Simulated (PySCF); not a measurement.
Gas-phase reaction: SiF3OH + 6 O + 2 H3SiOH → 3 SiF(OH)3

Energies from PySCF, thermal terms from the rigid-rotor harmonic-oscillator model, ideal gas at 1 bar. † marks an energy on the PBE0/def2-TZVP geometry and frequencies; other levels use their own. CCSD(T) freezes the core. 6-31G* has spherical d functions here. Open shells (unrestricted): O (multiplicity 3, electronic degeneracy 9); the rest are closed-shell singlets. Spin-orbit splitting is ignored; it lowers the true energy and changes the entropy of O. B3LYP is the form with VWN-RPA correlation. No R ln 2 is added for the mirror-image form of SiF(OH)3. SiF3OH, H3SiOH, SiF(OH)3: computed as isolated molecules; such fragments, hydroxides, amides, oligomers or adducts are transient or little studied in the gas. CCSD(T) isn't extrapolated to the basis-set limit; its ΔH°(298 K) is -3177.5 kJ in def2-SVP and -3466.9 kJ in def2-TZVPP. The harmonic model lacks anharmonicity and excited electronic states, which grow with temperature; levels with a mode under 35 cm⁻¹ are left out. Internal rotation in SiF3OH, H3SiOH, SiF(OH)3 is treated as a harmonic vibration of one conformer, which makes the entropy rough. Warning, point group unlike the PBE0 one: SiF(OH)3 (B3LYP/6-31G*).

ΔH° and ΔS° at 298 K: B3LYP/6-31G* -3297 kJ, -770 J/K; B3LYP/def2-TZVP† -3462 kJ, -820 J/K; CCSD(T)/def2-TZVPP† -3467 kJ, -820 J/K.

**Question.** With the heat capacities included, give log10 K (1 bar) at 800, 1400, 1600, 1800, 2500 K from B3LYP/6-31G*, B3LYP/def2-TZVP†, CCSD(T)/def2-TZVPP†.

**Answer.** 
```tsv
T (K)	B3LYP/6-31G*	B3LYP/def2-TZVP†	CCSD(T)/def2-TZVPP†
800	175.1	183.2	183.6
1400	82.9	86.4	86.6
1600	67.6	70.3	70.5
1800	55.6	57.8	57.9
2500	28.9	29.7	29.8
```
